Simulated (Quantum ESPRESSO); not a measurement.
# Energy and gap at +3 % biaxial strain: 1T-GeClBr, 1 layer

**Set-up.** Quantum ESPRESSO 7.5 driven by ASE, PBE, GBRV ultrasoft, ESM (bc1); atomic heights clamped; cell area 13.891 Å² at zero strain.

```
strain (%)  energy (meV a cell)  gap on the mesh (eV)
        −3                44.30                 2.546
      −1.5                10.69                 2.547
         0                 0.00                 2.531
      +1.5                 9.92                 2.504
```

**Question.** What are energy and gap at +3 %, and how stiff is the sheet?

By hand: About zero, E'' = (10.69 + 9.92 − 2 × 0.00)/1.5² = 9.16 meV per %² and E' = (9.92 − 10.69)/3 = −0.26 meV per %. With E = A K ε², where K = (C11 + C22)/2 + C12 (C11 + C12 for a hexagonal sheet), K = 9.16 × 10/(2 × 13.891) × 16.02 = 53 N/m. The parabola gives E(+3 %) = 0.00 + 3 × (−0.26) + 4.5 × 9.16 = 40.5 meV. Continuing the last slope, the gap is 2 × 2.504 − 2.531 = 2.477 eV.

**The withheld run.** E = 38.4 meV and the gap 2.480 eV. The parabola misses by +2.1 meV, too high, since bonds soften under tension. The gap's line misses by −0.003 eV.

Caveats: Clamped heights stiffen sheets with several planes. Semilocal gap, no spin-orbit coupling.

Measured cost: 4.7 min on 2 MPI ranks of Arm Neoverse V2, shared host (Quantum ESPRESSO, whole script of 5 runs, PBE, GeBrCl, k-mesh 12×12×1, cutoff 40 Ry).

[Logs are printed without paths, hosts, clocks, repeated set-up lines and the standing remarks that a program may print on its own settings, such as how far it seeks lower states.]
